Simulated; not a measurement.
Substrate model: beta-cristobalite SiO2(111) with single silanols, 2x2 cell, lowest Si atoms H-capped and held; cell 10.3 x 10.3 Å at 60°; in-plane lattice constant set by hand; about 7 Å thick over its heavy atoms, 24 atoms held. Method: PBE-D3(BJ) (plane waves to 420 eV, PAW). Sampling: 1x1x1 k points. The slab states were run without spin polarisation. A thicker slab, a larger cell or a denser mesh can move such energies by a tenth of an eV or more. All energies are electronic energies at 0 K, without vibrations.

Input file (the surface left by an earlier step (AlCl3, bound to one O-H group, takes the H of a neighbouring group, which it binds too), after HCl has left):

Input for a build of the program from before 0.2:
```yaml
crystal:
  lattice:
    - [10.32375901, 0.0, 0.0]
    - [5.1618795, 8.94063756, 0.0]
    - [0.0, 0.0, 26.5]
  symmetry: { detect: false }
  atoms:
    - { symbol: Si, position: [-0.014010564, -0.033512017, 0.286243736] }
    - { symbol: Si, position: [0.128329834, 0.166275839, 0.2501385] }
    - { symbol: Si, position: [0.166666482, 0.166667085, 0.131910943] }
    - { symbol: Si, position: [0.333333522, 0.333333051, 0.092150189] }
    - { symbol: Si, position: [-0.066748534, 0.500426357, 0.2876702] }
    - { symbol: Si, position: [0.101466616, 0.65996046, 0.24349378] }
    - { symbol: Si, position: [0.166666997, 0.666666103, 0.131910943] }
    - { symbol: Si, position: [0.333333478, 0.833333188, 0.092150189] }
    - { symbol: Si, position: [0.459126716, -0.009485484, 0.289742776] }
    - { symbol: Si, position: [0.643428968, 0.147368322, 0.254871892] }
    - { symbol: Si, position: [0.66666653, 0.166667085, 0.131910943] }
    - { symbol: Si, position: [0.83333357, 0.333333051, 0.092150189] }
    - { symbol: Si, position: [0.430342118, 0.498070985, 0.285722167] }
    - { symbol: Si, position: [0.605215455, 0.658190436, 0.248515038] }
    - { symbol: Si, position: [0.666667045, 0.666666103, 0.131910943] }
    - { symbol: Si, position: [0.833333526, 0.833333188, 0.092150189] }
    - { symbol: O, position: [0.027244024, -0.159464574, 0.241897804] }
    - { symbol: O, position: [0.053749114, 0.073127789, 0.272306126] }
    - { symbol: O, position: [-0.198028054, 0.076042798, 0.286095716] }
    - { symbol: O, position: [0.011361745, 0.344489394, 0.255694357] }
    - { symbol: O, position: [0.163405575, 0.126663412, 0.190642617] }
    - { symbol: O, position: [0.284891556, 0.116698222, 0.279288291] }
    - { symbol: O, position: [0.276370945, 0.236317599, 0.124784528] }
    - { symbol: O, position: [0.223960491, 0.013116514, 0.099606415] }
    - { symbol: O, position: [0.000605977, 0.289467052, 0.111701509] }
    - { symbol: O, position: [0.500405554, 0.289567716, 0.111958113] }
    - { symbol: O, position: [0.223307819, 0.513286661, 0.099409811] }
    - { symbol: O, position: [-0.021473612, 0.615943452, 0.26098874] }
    - { symbol: O, position: [-0.249582097, 0.576892321, 0.285303274] }
    - { symbol: O, position: [0.25086437, 0.568971914, 0.279156769] }
    - { symbol: O, position: [0.167957497, 0.604852683, 0.18779576] }
    - { symbol: O, position: [-0.000595815, 0.789671872, 0.11308717] }
    - { symbol: O, position: [0.27578915, 0.736239441, 0.123920755] }
    - { symbol: O, position: [0.49957222, 0.789564497, 0.112918491] }
    - { symbol: O, position: [0.566976146, 0.046878605, 0.265725676] }
    - { symbol: O, position: [0.496444767, -0.166094735, 0.261471121] }
    - { symbol: O, position: [0.53067207, 0.318543234, 0.278055293] }
    - { symbol: O, position: [0.663678031, 0.146816374, 0.193675981] }
    - { symbol: O, position: [0.723813083, 0.013213823, 0.099495472] }
    - { symbol: O, position: [0.776367568, 0.236310888, 0.124763019] }
    - { symbol: O, position: [0.723453385, 0.513189352, 0.099547547] }
    - { symbol: O, position: [0.50271477, 0.578081928, 0.253345168] }
    - { symbol: O, position: [0.666150701, 0.631985005, 0.1911989] }
    - { symbol: O, position: [0.775811586, 0.736245034, 0.123998491] }
    - { symbol: H, position: [0.336608883, 0.299447325, 0.037881132] }
    - { symbol: H, position: [0.338665369, 0.800262839, 0.037735849] }
    - { symbol: H, position: [0.836013488, 0.299826492, 0.03786566] }
    - { symbol: H, position: [0.838969289, 0.799912753, 0.037760755] }
    - { symbol: O, position: [0.066086609, -0.129086939, 0.336634948] }
    - { symbol: O, position: [0.408231364, 0.565090278, 0.346028351] }
    - { symbol: H, position: [0.498163432, 0.53422836, 0.366862497] }
    - { symbol: O, position: [-0.016054872, 0.465939978, 0.346171845] }
    - { symbol: H, position: [0.026065433, 0.519280151, 0.363986852] }
    - { symbol: O, position: [0.49521462, -0.033729898, 0.349741708] }
    - { symbol: H, position: [0.438019916, -0.065941019, 0.370333134] }
    - { symbol: Al, position: [0.212932219, 0.734334527, 0.372005207] }
    - { symbol: Cl, position: [0.139522519, 0.606848498, 0.414083998] }
    - { symbol: Cl, position: [0.318517078, 0.830984964, 0.415450613] }
basis:
  ecutwfc: 420
  ecutrho_ratio: 4
  xc_grid: 2
kpoints:
  mp_grid: { grid: [1, 1, 1], shift: [0.0, 0.0, 0.0] }
hamiltonian:
  xc: pbe
  dispersion: d3bj
  pseudopotentials: { kind: paw }
scf:
  n_bands: 153
  occupations: { method: fermi_dirac, width: 0.01 }
  lower_state_search: "off"
output:
  forces: true
efield:
  axis: 3
  dipole_correction: true
  ramp_position: 0.807
  ramp_width: 0.04
relax:
  f_tol: 0.03
  max_steps: 90
  adjacent_minimum: "off"
  escape_saddle: false
  constraints:
    - { sites: [2, 3, 6, 7, 10, 11, 14, 15, 22, 23, 24, 25, 26, 31, 32, 33, 38, 39, 40, 43, 44, 45, 46, 47] }
```

Output, shortened:

```
Relaxation: its limit of steps is 90 (relax.max_steps)
WARN dft: RAYON_NUM_THREADS=8 ignored (pool sized by the plan → 8); use --threads N
Pseudopotential: Si, paw, valence charge 4
Pseudopotential: O, paw, valence charge 6
Pseudopotential: H, paw, valence charge 1
Pseudopotential: Al, paw, valence charge 3
Pseudopotential: Cl, paw, valence charge 7
Basis set: ecut = 420 eV, 47861 PW (Γ), exchange–correlation on 144×144×360 points (8 copies of the dense FFT grid, shifted against one another)
Bands: 153, of which v1, the nominal top of the filled ones, is band 140 counted from 1 (139 counted from 0)
Symmetry: 1 space group operations
k-points: 1
Initial density: superposition of atomic densities (neutral atoms: chi_scale 0, normalization atom), corrected by the library's trained network
Initial wavefunctions: pseudopotential atomic-orbital guess
Eigensolver: davidson (1 slots, one band per worker (no LLC map))
Functional: x = pbe(κ = 0.804, μ = 0.219515), c = pbe(β = 0.066725)
SCF iter   1: F=—  HF=-31198.560294 eV  |F-HF|=—  |Δ(HF+E_count)|=         —  Δρ=1.19e-3  dr2=5.80e-2  ethr=1.77e-3  p=-0.237 e·Å  D=-1.75e-2 V/Å  ΔV_dip=0.46 eV  dr2_dipole=3.94e-3  ⟨swp⟩=9.0  Hψ=849  notcnv=0
SCF iter   2: F=—  HF=-31198.562559 eV  |F-HF|=—  |Δ(HF+E_count)|=   2.26e-3  Δρ=6.43e-4  dr2=9.35e-3  ethr=2.07e-5  p=-0.358 e·Å  D=-2.65e-2 V/Å  ΔV_dip=0.70 eV  dr2_dipole=1.17e-4  ⟨swp⟩=5.0  Hψ=369  notcnv=0  defer=4
SCF iter   3: F=—  HF=-31198.565143 eV  |F-HF|=—  |Δ(HF+E_count)|=   2.58e-3  Δρ=2.91e-4  dr2=1.90e-3  ethr=3.34e-6  p=-0.388 e·Å  D=-2.87e-2 V/Å  ΔV_dip=0.76 eV  dr2_dipole=2.86e-5  ⟨swp⟩=5.0  Hψ=313  notcnv=0  defer=4
SCF iter   4: F=—  HF=-31198.566000 eV  |F-HF|=—  |Δ(HF+E_count)|=   8.57e-4  Δρ=1.02e-4  dr2=1.78e-4  ethr=6.78e-7  p=-0.404 e·Å  D=-2.99e-2 V/Å  ΔV_dip=0.79 eV  dr2_dipole=1.99e-6  ⟨swp⟩=4.0  Hψ=311  notcnv=0  defer=4
SCF iter   5: F=—  HF=-31198.566126 eV  |F-HF|=—  |Δ(HF+E_count)|=   1.26e-4  Δρ=3.35e-5  dr2=2.01e-5  ethr=6.36e-8  p=-0.409 e·Å  D=-3.03e-2 V/Å  ΔV_dip=0.80 eV  dr2_dipole=8.53e-9  ⟨swp⟩=3.0  Hψ=299  notcnv=0  defer=4
SCF 1 converged in 6 iterations: F = -31198.566132 eV  dr2 = 2.54e-6
relax step   1: F+E_penalty+E_count = -31198.56613170 eV  Δ(F+E_penalty+E_count) = +0.000e0 eV  max|allowed force component| = 5.628e-1 eV/Å  Δτ_max = 0.0000 Å  (6 SCF iters, accepted)
Initial density: handed on by an earlier stage of this run
Initial wavefunctions: those handed on with the density
SCF iter   1: F=—  HF=-31198.581542 eV  |F-HF|=—  |Δ(HF+E_count)|=         —  Δρ=6.67e-4  dr2=4.51e-3  ethr=1.59e-6  p=-0.410 e·Å  D=-3.03e-2 V/Å  ΔV_dip=0.80 eV  dr2_dipole=8.32e-7  ⟨swp⟩=4.0  Hψ=638  notcnv=0  defer=4
SCF iter   2: F=—  HF=-31198.581896 eV  |F-HF|=—  |Δ(HF+E_count)|=   3.55e-4  Δρ=3.45e-4  dr2=1.05e-3  ethr=1.59e-6  p=-0.408 e·Å  D=-3.02e-2 V/Å  ΔV_dip=0.80 eV  dr2_dipole=1.64e-9  ⟨swp⟩=3.0  Hψ=307  notcnv=0  defer=4
[...]
relax step   2: F+E_penalty+E_count = -31198.58238206 eV  Δ(F+E_penalty+E_count) = -1.625e-2 eV  max|allowed force component| = 2.639e-1 eV/Å  Δτ_max = 0.0590 Å  (4 SCF iters, accepted)
relax step   3: F+E_penalty+E_count = -31198.59602067 eV  Δ(F+E_penalty+E_count) = -1.364e-2 eV  max|allowed force component| = 2.961e-1 eV/Å  Δτ_max = 0.1374 Å  (5 SCF iters, accepted)
relax step   4: F+E_penalty+E_count = -31198.59989414 eV  Δ(F+E_penalty+E_count) = -3.873e-3 eV  max|allowed force component| = 1.986e-1 eV/Å  Δτ_max = 0.0681 Å  (4 SCF iters, accepted)
relax step   5: F+E_penalty+E_count = -31198.60086079 eV  Δ(F+E_penalty+E_count) = -9.667e-4 eV  max|allowed force component| = 3.570e-2 eV/Å  Δτ_max = 0.0103 Å  (4 SCF iters, accepted)
relax step   6: F+E_penalty+E_count = -31198.60094029 eV  Δ(F+E_penalty+E_count) = -7.949e-5 eV  max|allowed force component| = 5.961e-2 eV/Å  Δτ_max = 0.0336 Å  (7 SCF iters, accepted)
relax step   7: F+E_penalty+E_count = -31198.60156907 eV  Δ(F+E_penalty+E_count) = -6.288e-4 eV  max|allowed force component| = 3.792e-2 eV/Å  Δτ_max = 0.0222 Å  (6 SCF iters, accepted)
relax step   8: F+E_penalty+E_count = -31198.60170863 eV  Δ(F+E_penalty+E_count) = -1.396e-4 eV  max|allowed force component| = 1.434e-2 eV/Å  Δτ_max = 0.0055 Å  (5 SCF iters, accepted)
[...]
  atom  55  H      0.00175733     0.00098125    -0.00015769
  atom  56  Al     0.00063628     0.00532731     0.00533788
  atom  57  Cl    -0.00027358    -0.00008981    -0.00305653
  atom  58  Cl    -0.00113391     0.00066629    -0.00202310
  max |Σ_I F_I| component: 2.40e-4 eV/Å
--- Relaxed structure (8 steps of the walk, 8 accepted, 0 SCFs on fresh bases) ---
  atoms:
    - { symbol: Si, position: [-0.014393, -0.033060, 0.286272] }
    - { symbol: Si, position: [0.128429, 0.166140, 0.250014] }
[... 42 such lines left out]
    - { symbol: H, position: [0.336608883, 0.299447325, 0.037881132] }
    - { symbol: H, position: [0.338665, 0.800262839, 0.037735849] }
    - { symbol: H, position: [0.836013488, 0.299826492, 0.03786566] }
    - { symbol: H, position: [0.838969, 0.799912753, 0.037760755] }
    - { symbol: O, position: [0.064545, -0.127648, 0.336919] }
    - { symbol: O, position: [0.407455, 0.567795, 0.346089] }
    - { symbol: H, position: [0.490910, 0.564757, 0.364375] }
    - { symbol: O, position: [-0.014522, 0.462633, 0.345823] }
    - { symbol: H, position: [0.024528, 0.517698, 0.364303] }
    - { symbol: O, position: [0.494432, -0.033193, 0.349811] }
    - { symbol: H, position: [0.435044, -0.062497, 0.370444] }
    - { symbol: Al, position: [0.209266, 0.735578, 0.372330] }
    - { symbol: Cl, position: [0.137898, 0.606186, 0.413925] }
    - { symbol: Cl, position: [0.320702, 0.827038, 0.415604] }
```

Here AlCl3 is the monomer. The cristobalite slab is an idealised model of a hydroxylated silica surface, not a relaxed bulk phase.
